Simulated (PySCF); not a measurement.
Gas-phase reaction: 5 SnF3 + 2 C = 5 SnF2 + C2F5

Computed with PySCF and rigid-rotor harmonic-oscillator thermochemistry at 1 bar. † marks an energy on the PBE0/def2-TZVP geometry and frequencies; other levels use their own. MP2 and CCSD(T) freeze the core. Open shells (unrestricted): SnF3 (multiplicity 2), C (multiplicity 3), C2F5 (multiplicity 2); the rest are closed-shell singlets. Spin-orbit splitting is ignored; it lowers the true energy and changes the entropy of C. B3LYP is the form with VWN-RPA correlation. Sn: scalar-relativistic def2 core potential, no spin-orbit coupling. SnF3, C2F5: computed as isolated molecules; such fragments, hydroxides, amides, oligomers or adducts are transient or little studied in the gas. MP2 isn't extrapolated to the basis-set limit. CCSD(T) isn't extrapolated to the basis-set limit.

```json
[
 {"level": "B3LYP/def2-TZVP†", "ΔH°(298 K), kJ": "-1506"},
 {"level": "BLYP/def2-TZVP†", "ΔH°(298 K), kJ": "(withheld)"},
 {"level": "CCSD(T)/def2-SVP†", "ΔH°(298 K), kJ": "-1474"},
 {"level": "MP2/def2-SVP†", "ΔH°(298 K), kJ": "-1427"},
 {"level": "MP2/def2-TZVPP†", "ΔH°(298 K), kJ": "(withheld)"},
 {"level": "PBE/def2-SVP", "ΔH°(298 K), kJ": "(withheld)"},
 {"level": "PBE/def2-TZVP†", "ΔH°(298 K), kJ": "(withheld)"},
 {"level": "PBE0/def2-QZVP†", "ΔH°(298 K), kJ": "-1504"},
 {"level": "PBE0/def2-SVP†", "ΔH°(298 K), kJ": "-1671"},
 {"level": "PBE0/def2-TZVP", "ΔH°(298 K), kJ": "-1522"},
 {"level": "LDA/def2-TZVP†", "ΔH°(298 K), kJ": "-1793"}
]
```

Question: Fill in the missing entries.

Answer: 
- BLYP/def2-TZVP†, ΔH°(298 K), kJ: -1503
- MP2/def2-TZVPP†, ΔH°(298 K), kJ: -1504
- PBE/def2-SVP, ΔH°(298 K), kJ: -1685
- PBE/def2-TZVP†, ΔH°(298 K), kJ: -1561
